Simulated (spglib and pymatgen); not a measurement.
**RbTa(CuTe₂)₂: a form to analyse**

Data:

```cif
data_Cu8Rb4Ta4Te16
_chemical_formula_sum 'Rb4 Ta4 Cu8 Te16'
_space_group_name_H-M_alt 'P 1'
_space_group_IT_number 1
_cell_length_a 8.25063
_cell_length_b 20.49239
_cell_length_c 6.02426
_cell_angle_alpha 90.000
_cell_angle_beta 90.000
_cell_angle_gamma 90.000
loop_
_space_group_symop_operation_xyz
  'x, y, z'
loop_
_atom_site_label
_atom_site_type_symbol
_atom_site_fract_x
_atom_site_fract_y
_atom_site_fract_z
_atom_site_occupancy
Rb1 Rb 0.25650 0.06340 0.74270 1
Rb2 Rb 0.74350 0.93660 0.24270 1
Rb3 Rb 0.24350 0.56340 0.24270 1
Rb4 Rb 0.75650 0.43660 0.74270 1
Ta1 Ta 0.75530 0.14520 0.49950 1
Ta2 Ta 0.24470 0.85480 0.99950 1
Ta3 Ta 0.74470 0.64520 0.99950 1
Ta4 Ta 0.25530 0.35480 0.49950 1
Cu1 Cu 0.24490 0.85510 0.50000 1
Cu2 Cu 0.75510 0.14490 0.00000 1
Cu3 Cu 0.25510 0.35510 0.00000 1
Cu4 Cu 0.74490 0.64490 0.50000 1
Cu5 Cu 0.49650 0.75080 0.98860 1
Cu6 Cu 0.50350 0.24920 0.48860 1
Cu7 Cu 0.00350 0.25080 0.48860 1
Cu8 Cu 0.99650 0.74920 0.98860 1
Te1 Te 0.99420 0.35730 0.24720 1
Te2 Te 0.00580 0.64270 0.74720 1
Te3 Te 0.50580 0.85730 0.74720 1
Te4 Te 0.49420 0.14270 0.24720 1
Te5 Te 0.74640 0.75090 0.25760 1
Te6 Te 0.25360 0.24910 0.75760 1
Te7 Te 0.75360 0.25090 0.75760 1
Te8 Te 0.24640 0.74910 0.25760 1
Te9 Te 0.98360 0.85530 0.74700 1
Te10 Te 0.01640 0.14470 0.24700 1
Te11 Te 0.51640 0.35530 0.24700 1
Te12 Te 0.48360 0.64470 0.74700 1
Te13 Te 0.74110 0.54000 0.24930 1
Te14 Te 0.25890 0.46000 0.74930 1
Te15 Te 0.75890 0.04000 0.74930 1
Te16 Te 0.24110 0.96000 0.24930 1
```

Reduce this cell to its standard setting and name the space group.

Orthorhombic, point group mm2, Pearson symbol oP32; the primitive cell holds 32 atoms. Sites, in one of the equivalent choices of origin:

Space group Pna2₁ (No. 33); a = 8.251 Å, b = 20.492 Å, c = 6.024 Å, α = 90.00°, β = 90.00°, γ = 90.00°

```
atom  site  symmetry       x       y       z
----  ----  --------  ------  ------  ------
Rb      4a         1  0.2435  0.5634  0.2427
Ta      4a         1  0.2553  0.3548  0.4995
Cu      4a         1  0.2551  0.3551  0.0000
Cu      4a         1  0.0035  0.2508  0.4886
Te      4a         1  0.4942  0.1427  0.2472
Te      4a         1  0.2464  0.7491  0.2576
Te      4a         1  0.0164  0.1447  0.2470
Te      4a         1  0.2411  0.9600  0.2493
```

Structure: Materials Project mp-617442, relaxed with DFT. (spglib and pymatgen; tolerance 0.01 Å.)
